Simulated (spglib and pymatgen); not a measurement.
Space group Pm-3m (No. 221); a = b = c = 4.166 Å, α = β = γ = 90.00°

```csv
atom,site,symmetry,x,y,z
Ho,1a,m-3m,0.0000,0.0000,0.0000
B,1b,m-3m,0.5000,0.5000,0.5000
Rh,3c,4/mm.m,0.0000,0.5000,0.5000
```

Question: Decompose the zone-centre vibrations into irreducible representations and say which are IR or Raman active.

Answer: Point group m-3m, 5 atoms in the primitive cell, 15 modes. Γ = 4T1u + T2u. Acoustic: T1u. IR active: 3T1u. Raman active: none. Silent: T2u. (Labels as in phonopy's character tables, standard setting.)

Question: State what symmetry allows for the dielectric, piezoelectric and elastic tensors.

Answer: 
- Point group: m-3m
- Centre of inversion: yes
- Chiral (Sohncke) group: no
- Spontaneous polarisation: forbidden
- Dielectric tensor: 1 independent; non-zero ε11, ε22, ε33
- Piezoelectric tensor: all zero
- Elastic tensor: 3 independent; non-zero C11, C12, C13, C22, C23, C33, C44, C55, C66

(Cartesian frame: a along x, b in the xy plane; Voigt indices.)

Coordinates from mp-3710 of the Materials Project (computed, not measured). Worked out with spglib and pymatgen to 0.01 Å.
